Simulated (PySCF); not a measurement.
Gas-phase reaction: (CH3)2SiH2 + 2 (CH3)2Si ⇌ C3H5 (allyl) + 3 CH3SiH2

Energies from PySCF, thermal terms from the rigid-rotor harmonic-oscillator model, ideal gas at 1 bar. † marks an energy on the PBE0/def2-TZVP geometry and frequencies; other levels use their own. CCSD(T) freezes the core. Open shells (unrestricted): C3H5 (allyl) (multiplicity 2), CH3SiH2 (multiplicity 2); the rest are closed-shell singlets. (CH3)2Si, CH3SiH2: computed as isolated molecules; such fragments, hydroxides, amides, oligomers or adducts are transient or little studied in the gas. CCSD(T) isn't extrapolated to the basis-set limit. Warning, spin contamination: C3H5 (allyl) (CCSD(T)/def2-TZVPP†).

| level | ΔH°(298 K), kJ |
|---|---|
| BLYP/def2-TZVP† | 329 |
| CCSD(T)/def2-TZVPP† | 383 |
| PBE0/def2-SVP† | 334 |
| PBE0/def2-TZVP | ? |
| ωB97M-V/def2-TZVP† | ? |

### Question
Some entries are withheld; supply them.

### Answer

- PBE0/def2-TZVP, ΔH°(298 K), kJ: 341
- ωB97M-V/def2-TZVP†, ΔH°(298 K), kJ: 417
